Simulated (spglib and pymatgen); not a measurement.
Space group P4/mmm (No. 123); a = 4.198 Å, b = 4.198 Å, c = 11.053 Å, α = 90.00°, β = 90.00°, γ = 90.00°

```json
[
 {"atom": "Tb", "site": "2g", "symmetry": "4mm", "x": "0.0000", "y": "0.0000", "z": "0.3050"},
 {"atom": "Ga", "site": "4i", "symmetry": "2mm.", "x": "0.0000", "y": "0.5000", "z": "0.1147"},
 {"atom": "Ga", "site": "2e", "symmetry": "mmm.", "x": "0.0000", "y": "0.5000", "z": "0.5000"},
 {"atom": "Ga", "site": "2h", "symmetry": "4mm", "x": "0.5000", "y": "0.5000", "z": "0.3048"},
 {"atom": "Co", "site": "1a", "symmetry": "4/mmm", "x": "0.0000", "y": "0.0000", "z": "0.0000"}
]
```

Question: What layers does a cut along (001) meet, and what is the surface unit cell?

Answer: Surface mesh 4.198 Å × 4.198 Å, angle 90.0°, area 17.62 Å². The stacking repeats (up to a lateral shift) every 11.053 Å. Layers (atoms within 0.1 Å grouped), per mesh:

| layer | height (Å) | atoms | gap to next (Å) |
|---|---|---|---|
| 1 | 0.00 | Tb Ga | 2.10 |
| 2 | 2.10 | Ga2 | 1.27 |
| 3 | 3.37 | Co | 1.27 |
| 4 | 4.64 | Ga2 | 2.10 |
| 5 | 6.74 | Ga Tb | 2.16 |
| 6 | 8.90 | Ga2 | 2.16 |

Structure: Materials Project mp-1095624, relaxed with DFT. Worked out with spglib and pymatgen to 0.01 Å.
